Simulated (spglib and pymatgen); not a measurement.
Simulated powder pattern, Fe Kα, λ = 1.93735 Å (kinematic, ideal powder, no thermal factors, no anomalous dispersion; the 14 strongest lines at most, above 1 %, up to 2θ = 90°):

| 2θ (°) | I/Imax (%) |
|---|---|
| 22.81 | 95 |
| 22.96 | 100 |
| 35.68 | 14 |
| 35.69 | 27 |
| 37.12 | 30 |
| 37.41 | 27 |
| 41.48 | 40 |
| 41.59 | 80 |
| 47.80 | 18 |
| 47.88 | 15 |
| 48.03 | 17 |
| 48.28 | 16 |
| 59.92 | 25 |
| 60.47 | 24 |

Problem. Pick the candidate that matches the pattern.
A. Sr2CrN3, Cmce (No. 64), a = 5.6242 Å, b = 10.9508 Å, c = 12.2854 Å, α = β = γ = 90.00°
B. Sr2NbN3, C2/c (No. 15), a = 6.0554 Å, b = 11.2616 Å, c = 12.6111 Å, α = γ = 90.00°, β = 92.68°
C. SrH4N2, P2₁/c (No. 14), a = 6.7222 Å, b = 7.7476 Å, c = 6.6486 Å, α = γ = 90.00°, β = 109.82°
D. Sr8Co3N8, C2/m (No. 12), a = 18.7184 Å, b = 5.3383 Å, c = 7.4602 Å, α = γ = 90.00°, β = 105.82°

Solution. C, SrH4N2, P2₁/c (No. 14), a = 6.7222 Å, b = 7.7476 Å, c = 6.6486 Å, α = γ = 90.00°, β = 109.82°

Other candidates: Sr2CrN3, DFT-relaxed, Materials Project mp-1029923; Sr2NbN3, DFT-relaxed, Materials Project mp-17701; Sr8Co3N8, DFT-relaxed, Materials Project mp-1030752.

Coordinates from mp-643905 of the Materials Project (computed, not measured). Worked out with spglib and pymatgen to 0.01 Å.
